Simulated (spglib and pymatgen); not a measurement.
Space group I4/mmm (No. 139); a = 4.1674 Å, b = 4.1674 Å, c = 9.5403 Å, α = 90.00°, β = 90.00°, γ = 90.00°

| atom | site | symmetry | x | y | z |
|---|---|---|---|---|---|
| Y | 2a | 4/mmm | 0.0000 | 0.0000 | 0.0000 |
| Si | 4e | 4mm | 0.0000 | 0.0000 | 0.3673 |
| Ru | 4d | -4m2 | 0.0000 | 0.5000 | 0.2500 |

In the conventional cell, repeated periodically, the Si atom at (0.0000, 0.0000, 0.3673) of the first cell is replaced by Sc; no atom relaxes.

Q: What space group results, and how do the sites split?

A: Tetragonal, point group 4mm (order 8, from 16), Pearson symbol tP10. (No energy is implied.) Sites in one of the equivalent settings:

Space group P4mm (No. 99); a = b = 4.167 Å, c = 9.540 Å, α = β = γ = 90.00°

```json
[
 {"atom": "Y", "site": "1a", "symmetry": "4mm", "x": "0.0000", "y": "0.0000", "z": "0.0000"},
 {"atom": "Sc", "site": "1a", "symmetry": "4mm", "x": "0.0000", "y": "0.0000", "z": "0.3673"},
 {"atom": "Si", "site": "1b", "symmetry": "4mm", "x": "0.5000", "y": "0.5000", "z": "0.1327"},
 {"atom": "Ru", "site": "2c", "symmetry": "2mm.", "x": "0.0000", "y": "0.5000", "z": "0.2500"},
 {"atom": "Y", "site": "1b", "symmetry": "4mm", "x": "0.5000", "y": "0.5000", "z": "0.5000"},
 {"atom": "Si", "site": "1b", "symmetry": "4mm", "x": "0.5000", "y": "0.5000", "z": "0.8672"},
 {"atom": "Si", "site": "1a", "symmetry": "4mm", "x": "0.0000", "y": "0.0000", "z": "0.6327"},
 {"atom": "Ru", "site": "2c", "symmetry": "2mm.", "x": "0.0000", "y": "0.5000", "z": "0.7500"}
]
```

The structure is the DFT-relaxed one (GGA, GGA+U or r2SCAN) of Materials Project entry mp-568673. Analysis: spglib and pymatgen, 0.01 Å.
